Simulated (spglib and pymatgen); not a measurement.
## Ta3S2 in Aem2

Space group Aem2 (No. 39); a = 7.5001 Å, b = 17.3348 Å, c = 5.6502 Å, α = β = γ = 90.00°

| atom | site | symmetry | x | y | z |
|---|---|---|---|---|---|
| Ta | 4c | .m. | 0.6578 | 0.2500 | 0.4781 |
| Ta | 4c | .m. | 0.0056 | 0.2500 | 0.2457 |
| Ta | 8d | 1 | 0.7197 | 0.1670 | 0.0008 |
| Ta | 8d | 1 | 0.1045 | 0.1083 | 0.9939 |
| S | 8d | 1 | 0.1716 | 0.0412 | 0.3682 |
| S | 8d | 1 | 0.5847 | 0.1171 | 0.3702 |

Problem. Decompose the zone-centre vibrations into irreducible representations and say which are IR or Raman active.

Solution. Point group mm2, 20 atoms in the primitive cell, 60 modes. Γ = 16A1 + 14A2 + 16B1 + 14B2. Acoustic: A1 + B1 + B2. IR active: 15A1 + 15B1 + 13B2. Raman active: 15A1 + 14A2 + 15B1 + 13B2. Silent: none. (Labels as in phonopy's character tables, standard setting.)

Problem. State what symmetry allows for the dielectric, piezoelectric and elastic tensors.

Solution. 
| Item | Result |
|---|---|
| Point group | mm2 |
| Centre of inversion | no |
| Chiral (Sohncke) group | no |
| Spontaneous polarisation | allowed, components z |
| Dielectric tensor | 3 independent; non-zero ε11, ε22, ε33 |
| Piezoelectric tensor | 5 independent; non-zero d15, d24, d31, d32, d33 |
| Elastic tensor | 9 independent; non-zero C11, C12, C13, C22, C23, C33, C44, C55, C66 |

(Cartesian frame: a along x, b in the xy plane; Voigt indices.)

Coordinates from mp-1826 of the Materials Project (computed, not measured). By spglib and pymatgen, symprec 0.01 Å.
